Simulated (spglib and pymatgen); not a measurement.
# Cs₂KAsF₆ structure problem

```
CELL_PARAMETERS angstrom
      0.00000     4.70557     4.70557
      4.70557     0.00000     4.70557
      4.70557     4.70557     0.00000
ATOMIC_POSITIONS crystal
  K  0.50000 0.50000 0.50000
  Cs 0.75000 0.75000 0.75000
  Cs 0.25000 0.25000 0.25000
  As 0.00000 0.00000 0.00000
  F  0.77850 0.22150 0.22150
  F  0.22150 0.77850 0.77850
  F  0.22150 0.77850 0.22150
  F  0.77850 0.22150 0.77850
  F  0.22150 0.22150 0.77850
  F  0.77850 0.77850 0.22150
```

Task: Compute the reciprocal basis b1, b2, b3 (a_i·b_j = 2π δ_ij).

Result: rows in 1/Å:
```
-0.6676   0.6676   0.6676
 0.6676  -0.6676   0.6676
 0.6676   0.6676  -0.6676
```

Zone volume 1.190 Å⁻³.

Task: How many irreducible k-points remain of a Γ-centred 4×4×4 mesh, with time reversal?

Result: 8 of 64.

Coordinates from mp-1113137 of the Materials Project (computed, not measured). By spglib and pymatgen, symprec 0.01 Å.
